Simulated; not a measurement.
System: AlH2, net charge -1, singlet state. 
Structure (B3LYP-D3(BJ)/def2-TZVP minimum search):
```xyz
3

Al     0.1469     0.0290     0.0457
H     -0.7440    -1.4005    -0.2065
H     -1.1663     1.0235    -0.3871
```
Charge -1, spin multiplicity 1.

Basis-set convergence of Hartree-Fock and CCSD(T) correlation energies (hartree) with the program. Valence correlation only, unless marked. No spin-orbit coupling. Non-relativistic.

The Hartree-Fock reference is unstable (checked in the largest basis), which strains HF and MP2. 

```json
[
 {"basis": "aug-cc-pV(D+d)Z", "functions": "50", "E(HF)": "-243.02961", "E(corr, CCSD(T))": "-0.11577"},
 {"basis": "aug-cc-pV(T+d)Z", "functions": "101", "E(HF)": "-243.03757", "E(corr, CCSD(T))": "-0.12800"},
 {"basis": "aug-cc-pV(Q+d)Z", "functions": "181", "E(HF)": "-243.03976", "E(corr, CCSD(T))": "-0.13102"}
]
```

Extrapolating the two largest sets (X = 3 and 4) as X^-3: E(corr) = (64·(-0.13102) - 27·(-0.12800))/37 = -0.1332 Eh, an estimate of the basis-set limit. The largest set recovers 98.3 % of it, the smallest 86.9 %.
